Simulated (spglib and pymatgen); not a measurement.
```cif
data_Ca4Cr4F28Sr4
_chemical_formula_sum 'Sr4 Ca4 Cr4 F28'
_space_group_name_H-M_alt 'Pnma'
_space_group_IT_number 62
_space_group_name_Hall '-P 2ac 2n'
_cell_length_a 8.09473
_cell_length_b 7.41077
_cell_length_c 10.01236
_cell_angle_alpha 90.000
_cell_angle_beta 90.000
_cell_angle_gamma 90.000
loop_
_atom_site_label
_atom_site_type_symbol
_atom_site_symmetry_multiplicity
_atom_site_Wyckoff_symbol
_atom_site_fract_x
_atom_site_fract_y
_atom_site_fract_z
_atom_site_occupancy
Sr1 Sr 4 c 0.19670 0.75000 0.39430 1
Ca1 Ca 4 c 0.11870 0.25000 0.24340 1
Cr1 Cr 4 c 0.18540 0.75000 0.05470 1
F1 F 4 c 0.10140 0.25000 0.63740 1
F2 F 4 c 0.03670 0.25000 0.02170 1
F3 F 8 d 0.24100 0.07710 0.41990 1
F4 F 4 c 0.37390 0.25000 0.14140 1
F5 F 8 d 0.12130 0.56560 0.18470 1
```

Task: Treat the ions as point charges Sr +2, Ca +2, Cr +3, F -1: what are the Madelung potentials and the lattice sum per formula unit?

Result: Ewald energy -124.13 eV per SrCaCrF7 (-11977 kJ/mol). Potentials: Sr (4c) -18.20 V, Ca (4c) -19.53 V, Cr (4c) -30.20 V, F (4c at 0.101, 0.250, 0.637) 11.53 V, F (4c at 0.037, 0.250, 0.022) 12.53 V, F (8d at 0.241, 0.077, 0.420) 12.35 V, F (4c at 0.374, 0.250, 0.141) 9.98 V, F (8d at 0.121, 0.566, 0.185) 11.74 V (zero of potential: the cell average). This is the point-charge term alone, without repulsion, polarisation or covalency.

The structure is the DFT-relaxed one (GGA, GGA+U or r2SCAN) of Materials Project entry mp-1208686. By spglib and pymatgen, symprec 0.01 Å.
